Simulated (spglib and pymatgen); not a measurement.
Space group Immm (No. 71); a = 4.180 Å, b = 6.713 Å, c = 13.496 Å, α = 90.00°, β = 90.00°, γ = 90.00°

| atom | site | symmetry | x | y | z |
|---|---|---|---|---|---|
| Er | 2d | mmm | 0.0000 | 0.5000 | 0.0000 |
| Er | 4i | mm2 | 0.0000 | 0.0000 | 0.1288 |
| Fe | 8l | m.. | 0.0000 | 0.1808 | 0.3255 |
| Ge | 4j | mm2 | 0.0000 | 0.5000 | 0.2208 |
| Ge | 4h | m2m | 0.5000 | 0.1957 | 0.0000 |

Q: Describe the stacking of atomic layers parallel to (100) and the surface mesh of an ideal cut.

A: Surface mesh 6.713 Å × 13.496 Å, angle 90.0°, area 90.60 Å². The stacking repeats (up to a lateral shift) every 2.090 Å. Layers (atoms within 0.1 Å grouped), per mesh:

```
layer  height (Å)        atoms  gap to next (Å)
-----  ----------  -----------  ---------------
1            0.00  Er3 Fe4 Ge4             2.09
```

Structure: Materials Project mp-1103481, relaxed with DFT. By spglib and pymatgen, symprec 0.01 Å.
